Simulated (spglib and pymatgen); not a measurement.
Simulated powder pattern, Co Kα, λ = 1.79026 Å (kinematic, ideal powder, no thermal factors, no anomalous dispersion; the 14 strongest lines at most, above 1 %, up to 2θ = 90°):

```json
[
 {"2θ (°)": "16.12", "I/Imax (%)": "13"},
 {"2θ (°)": "20.73", "I/Imax (%)": "46"},
 {"2θ (°)": "22.76", "I/Imax (%)": "37"},
 {"2θ (°)": "29.58", "I/Imax (%)": "22"},
 {"2θ (°)": "33.87", "I/Imax (%)": "16"},
 {"2θ (°)": "35.03", "I/Imax (%)": "25"},
 {"2θ (°)": "38.79", "I/Imax (%)": "46"},
 {"2θ (°)": "41.06", "I/Imax (%)": "9.2"},
 {"2θ (°)": "42.19", "I/Imax (%)": "8.1"},
 {"2θ (°)": "48.59", "I/Imax (%)": "100"},
 {"2θ (°)": "62.31", "I/Imax (%)": "9.8"},
 {"2θ (°)": "62.84", "I/Imax (%)": "36"},
 {"2θ (°)": "79.08", "I/Imax (%)": "7.9"},
 {"2θ (°)": "83.23", "I/Imax (%)": "20"}
]
```

**Question.** Which structure gives this pattern?
(A) Ti3AgS6, R-3, hexagonal axes (No. 148), a = b = 5.9483 Å, c = 19.1468 Å, α = β = 90.00°, γ = 120.00°
(B) Ag5Au3S4, P1 (No. 1), a = 4.6356 Å, b = 4.8127 Å, c = 13.6247 Å, α = 91.31°, β = 91.02°, γ = 110.53°
(C) TiNbS4, C2/m (No. 12), a = 13.4626 Å, b = 3.4019 Å, c = 5.9113 Å, α = γ = 90.00°, β = 116.02°
(D) ZrTiS6, Pm (No. 6), a = 5.1199 Å, b = 3.5359 Å, c = 9.1141 Å, α = γ = 90.00°, β = 96.54°

**Answer.** A, Ti3AgS6, R-3, hexagonal axes (No. 148), a = b = 5.9483 Å, c = 19.1468 Å, α = β = 90.00°, γ = 120.00°

Other candidates: Ag5Au3S4, DFT-relaxed, Materials Project mp-1247859; ZrTiS6, DFT-relaxed, Materials Project mp-1215190; TiNbS4, DFT-relaxed, Materials Project mp-34289.

The structure is the DFT-relaxed one (GGA, GGA+U or r2SCAN) of Materials Project entry mp-1217143. Analysis: spglib and pymatgen, 0.01 Å.
